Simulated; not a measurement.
A set of related cells and their volume per atom.

Cell A: W (bcc, Im-3m), 1 atom in the cell; spin state with PBE: run without spin, k-point mesh 26×26×26 on the run's own vectors.
```yaml
crystal:
  lattice:
    - [-1.59185, 1.59185, 1.59185]
    - [1.59185, -1.59185, 1.59185]
    - [1.59185, 1.59185, -1.59185]
  atoms:
    - { symbol: W, position: [0.00000, 0.00000, 0.00000] }
```

Cell B: W (Pm-3n), 8 atoms in the cell; this is a cell whose start was taken from, or built on, an entry of a structure database, and that this text hasn't matched to a measured one; spin state with PBE: run without spin, k-point mesh 10×10×10 on the run's own vectors.
```
CELL_PARAMETERS angstrom
      5.07931     0.00000     0.00000
      0.00000     5.07931     0.00000
      0.00000     0.00000     5.07931
ATOMIC_POSITIONS crystal
  W  0.25000 0.00000 0.50000
  W  0.75000 0.00000 0.50000
  W  0.50000 0.75000 0.00000
  W  0.50000 0.25000 0.00000
  W  0.00000 0.50000 0.75000
  W  0.00000 0.50000 0.25000
  W  0.00000 0.00000 0.00000
  W  0.50000 0.50000 0.50000
```

Computed with an electronic-structure code (plane waves, PAW), the program's default PAW set. Each column's cells are at rest at that level. No structure search was made; lower ones may exist. The meshes named are those of the closing points.

Values (Å³):

```tsv
system	PBE	r2SCAN (own geometry)
A	16.14	15.91
B	16.38	16.13
```

With PBE the value of B exceeds that of A by 0.24 Å³. With r2SCAN (own geometry) the value of B exceeds that of A by 0.22 Å³.

The program is a code for electronic structure.
